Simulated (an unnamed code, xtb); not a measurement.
One start, two levels: [Si(Me)3Cl]+ (intended: bonds 1 Cl–Si, 9 C–H, 3 C–Si), torsions set: C1-Si2-C3-H9 = 60 deg, C1-Si2-C4-H12 = 90 deg.

```xyz
14

C     -1.6041    -0.5284     0.6657
Si    -0.0055     0.3964     0.1998
C      0.0842     0.6792    -1.6817
C      1.5261    -0.5574     0.8105
Cl    -0.0310     2.2216     1.1202
H     -1.6418    -1.5087     0.2011
H     -1.6800    -0.6707     1.7400
H     -2.4858     0.0203     0.3473
H     -0.7570     1.2695    -2.0337
H      0.9928     1.2051    -1.9582
H      0.0710    -0.2617    -2.2244
H      1.8787    -1.2583     0.0603
H      1.3065    -1.1232     1.7115
H      2.3459     0.1167     1.0415
```
Charge +1, spin multiplicity 2.

With GFN2-xTB (xtb 6.7.1) the first stationary point (minimum) lies 8.46 kJ/mol below the start; the intended bonds are there; point group Cs.

Question: What does PBE0/def2-TZVP, unrestricted as run in the unnamed code give from the same start?

Answer: The same connectivity: the first stationary point (minimum) lies 60.8 kJ/mol below the start; the intended bonds are there; point group Cs.
Distances (Å): C1–Si2 1.837, C1–H6 1.092, C1–H7 1.098, C1–H8 1.091, Si2–C3 2.187, Si2–C4 1.837, Si2–Cl5 2.007, C3–H9 1.086, C3–H10 1.086, C3–H11 1.089, C4–H12 1.092, C4–H13 1.098, C4–H14 1.091; angles (°): Si2–C1–H6 111.3, Si2–C1–H7 106.7, Si2–C1–H8 112.3, H6–C1–H7 108.3, H6–C1–H8 110.0, H7–C1–H8 108.0, C1–Si2–C3 101.6, C1–Si2–C4 121.3, C1–Si2–Cl5 114.6, C3–Si2–C4 101.6, C3–Si2–Cl5 97.8, C4–Si2–Cl5 114.6, Si2–C3–H9 101.2, Si2–C3–H10 101.2 (the first ones only). GFN2-xTB: This xTB method has no spin polarisation; the multiplicity only sets the occupations.
PBE0: <S²> = 0.75. Bonds are judged by distance (1.2 times the sum of covalent radii, 1.32 for bridging hydrogen, 1.5 where pieces are held stiffly; atoms across a flat four-ring of two O, N, S or halogen bridges, and doubly bridged s-block atoms, are not joined).
